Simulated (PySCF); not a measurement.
Gas-phase reaction: TiCl4.NH3 + 3 H2 + 3 NH → Ti(NH2)4 + 4 HCl

Energies from PySCF, thermal terms from the rigid-rotor harmonic-oscillator model, ideal gas at 1 bar. † marks an energy on the PBE0/def2-TZVP geometry and frequencies; other levels use their own. 6-31G* has spherical d functions here. Open shells (unrestricted): NH (multiplicity 3); the rest are closed-shell singlets. B3LYP is the form with VWN-RPA correlation. Adducts (TiCl4.NH3) have no counterpoise correction, and HF, PBE, BLYP, B3LYP and PBE0 lack dispersion. TiCl4.NH3, Ti(NH2)4: computed as isolated molecules; such fragments, hydroxides, amides, oligomers or adducts are transient or little studied in the gas.

| level | ΔH°(298 K), kJ |
|---|---|
| B3LYP/6-31G* | -734 |
| B3LYP/def2-TZVP† | -807 |
| BLYP/def2-TZVP† | -813 |
| M06-2X/def2-TZVP† | [?] |
| PBE/def2-SVP | [?] |
| PBE0/def2-TZVP | [?] |
| r2SCAN/def2-TZVP† | -765 |

Problem. Some entries are withheld; supply them.

Solution. 
- M06-2X/def2-TZVP†, ΔH°(298 K), kJ: -824
- PBE/def2-SVP, ΔH°(298 K), kJ: -853
- PBE0/def2-TZVP, ΔH°(298 K), kJ: -824
